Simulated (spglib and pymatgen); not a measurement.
AgAsSe in Pnma

Space group Pnma (No. 62); a = 12.529 Å, b = 4.056 Å, c = 6.266 Å, α = β = γ = 90.00°

| atom | site | symmetry | x | y | z |
|---|---|---|---|---|---|
| Ag | 4c | .m. | 0.1581 | 0.7500 | 0.0782 |
| As | 4c | .m. | 0.0106 | 0.7500 | 0.3713 |
| Se | 4c | .m. | 0.1600 | 0.2500 | 0.8016 |

### Question
Do the factor-group analysis of the Γ-point phonons.

### Answer
Point group mmm, 12 atoms in the primitive cell, 36 modes. Γ = 6Ag + 3B1g + 6B2g + 3B3g + 3Au + 6B1u + 3B2u + 6B3u. Acoustic: B1u + B2u + B3u. IR active: 5B1u + 2B2u + 5B3u. Raman active: 6Ag + 3B1g + 6B2g + 3B3g. Silent: 3Au. (Labels as in phonopy's character tables, standard setting.)

Coordinates from mp-985442 of the Materials Project (computed, not measured). Analysis: spglib and pymatgen, 0.01 Å.
